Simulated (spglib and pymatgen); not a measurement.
Space group R-3m, hexagonal axes (No. 166); a = 3.4516 Å, b = 3.4516 Å, c = 18.6083 Å, α = 90.00°, β = 90.00°, γ = 120.00°

```tsv
atom	site	symmetry	x	y	z
K	3a	-3m	0.0000	0.0000	0.0000
Dy	3b	-3m	0.0000	0.0000	0.5000
O	6c	3m	0.0000	0.0000	0.2287
```

In the conventional cell, repeated periodically, the K atom at (0.0000, 0.0000, 0.0000) of the first cell is replaced by Sc; no atom relaxes.

Problem. Give the symmetry of the changed crystal and its independent sites.

Solution. Trigonal, point group -3m (order 12, from 12), Pearson symbol hP12. Geometry alone; nothing is said of energy. Sites in one of the equivalent settings:

Space group P-3m1 (No. 164); a = b = 3.4516 Å, c = 18.6083 Å, α = β = 90.00°, γ = 120.00°

```tsv
atom	site	symmetry	x	y	z
Sc	1a	-3m.	0.0000	0.0000	0.0000
Dy	2d	3m.	0.3333	0.6667	0.1667
O	2d	3m.	0.6667	0.3333	0.1047
O	2c	3m.	0.0000	0.0000	0.2287
K	2d	3m.	0.6667	0.3333	0.3333
Dy	1b	-3m.	0.0000	0.0000	0.5000
O	2d	3m.	0.3333	0.6667	0.4380
```

The structure is the DFT-relaxed one (GGA, GGA+U or r2SCAN) of Materials Project entry mp-1178141. (spglib and pymatgen; tolerance 0.01 Å.)
